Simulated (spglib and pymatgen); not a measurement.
The cell below is in an arbitrary setting: basis, origin, orientation and order of atoms are not standard.

```xyz
16
Lattice="2.6913 6.3878 7.1275 6.9475 -2.0868 0.6219 5.6044 4.9831 1.7271" Properties=species:S:1:pos:R:3 pbc="T T T"
F      8.0042    10.6107     8.4627
F     11.1264     7.5073     7.2855
F      5.7409     0.0869     0.9293
F      2.8743     2.8218     2.3402
F      7.1188     8.4606     6.5884
F      9.3204     3.2696     2.0324
F      5.0940     6.6602     5.9644
F      6.4539     6.0045     3.4433
F      9.9854     5.7257     5.1774
F      7.9605     3.9253     4.5534
Pd     6.7630     6.5674     7.0106
Pd    10.2368     5.5240     7.3215
Pd    13.0390     8.0156     8.1851
Pd     8.2196     5.8651     4.3104
Rb     3.9002     4.8620     4.0755
Rb     6.9346     1.8851     2.8181
```

Problem. Find the space group, the conventional cell and the occupied Wyckoff positions.

Solution. Orthorhombic, point group mmm, Pearson symbol oI32; the primitive cell holds 16 atoms. Sites, in one of the equivalent choices of origin:

Space group Imma (No. 74); a = 6.2948 Å, b = 7.6957 Å, c = 10.6390 Å, α = β = γ = 90.00°

```tsv
atom	site	symmetry	x	y	z
Rb	4e	mm2	0.0000	0.7500	0.1033
Pd	4b	2/m..	0.0000	0.0000	0.5000
Pd	4c	.2/m.	0.2500	0.2500	0.2500
F	16j	1	0.2334	0.0694	0.1189
F	4e	mm2	0.0000	0.2500	0.5951
```

The structure is the DFT-relaxed one (GGA, GGA+U or r2SCAN) of Materials Project entry mp-8958. Worked out with spglib and pymatgen to 0.01 Å.
